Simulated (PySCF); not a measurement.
Gas-phase reaction: 2 BCl2OH → B2O2 + 2 Cl2 + H2

Energies from PySCF, thermal terms from the rigid-rotor harmonic-oscillator model, ideal gas at 1 bar. † marks an energy on the PBE0/def2-TZVP geometry and frequencies; other levels use their own. MP2 freezes the core. 6-31G* has spherical d functions here. All species are closed-shell singlets. B3LYP is the form with VWN-RPA correlation. BCl2OH: computed as isolated molecules; such fragments, hydroxides, amides, oligomers or adducts are transient or little studied in the gas. MP2 isn't extrapolated to the basis-set limit; its ΔH°(298 K) is 838.0 kJ in def2-SVP and 800.8 kJ in def2-TZVPP. The harmonic model lacks anharmonicity and excited electronic states, which grow with temperature; levels with a mode under 35 cm⁻¹ are left out. Internal rotation in BCl2OH is treated as a harmonic vibration of one conformer, which makes the entropy rough.

| level | ΔE electronic, kJ | ΔH°(298 K), kJ | ΔS°(298 K), J/K | ΔG°(1200 K), kJ |
|---|---|---|---|---|
| B3LYP/6-31G* | 775 | 745 | 234 | 457 |
| BLYP/def2-TZVP† | 691 | 660 | 232 | 375 |
| HF/6-31G* | 866 | 833 | 233 | 545 |
| HF/def2-TZVP† | 843 | 812 | 232 | 527 |
| M06-2X/def2-TZVP† | 823 | 792 | 232 | 507 |
| MP2/def2-TZVPP† | 832 | 801 | 232 | 516 |
| PBE/def2-SVP | 832 | 802 | 234 | 515 |
| PBE0/def2-QZVP† | 824 | 793 | 232 | 508 |
| r2SCAN/def2-TZVP† | 827 | 795 | 232 | 510 |
| LDA/def2-TZVP† | 871 | 839 | 232 | 554 |
| ωB97X-V/def2-TZVP† | 820 | 789 | 232 | 504 |
ΔH° is lowest at BLYP/def2-TZVP† and highest at LDA/def2-TZVP†. No reference value is set beside these.
